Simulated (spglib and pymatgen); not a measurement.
HfSnIr in P-62m

Space group P-62m (No. 189); a = 7.297 Å, b = 7.297 Å, c = 3.697 Å, α = 90.00°, β = 90.00°, γ = 120.00°

```csv
atom,site,symmetry,x,y,z
Hf,3g,m2m,0.3944,0.3944,0.5000
Sn,3f,m2m,0.0000,0.2676,0.0000
Ir,2c,-6..,0.3333,0.6667,0.0000
Ir,1b,-62m,0.0000,0.0000,0.5000
```

### Question
Decompose the zone-centre vibrations into irreducible representations and say which are IR or Raman active.

### Answer
Point group -6m2, 9 atoms in the primitive cell, 27 modes. Γ = 2A1' + 2A2' + 7E' + A1'' + 4A2'' + 2E''. Acoustic: E' + A2''. IR active: 6E' + 3A2''. Raman active: 2A1' + 6E' + 2E''. Silent: 2A2' + A1''. (Labels as in phonopy's character tables, standard setting.)

Structure: Materials Project mp-1079038, relaxed with DFT. By spglib and pymatgen, symprec 0.01 Å.
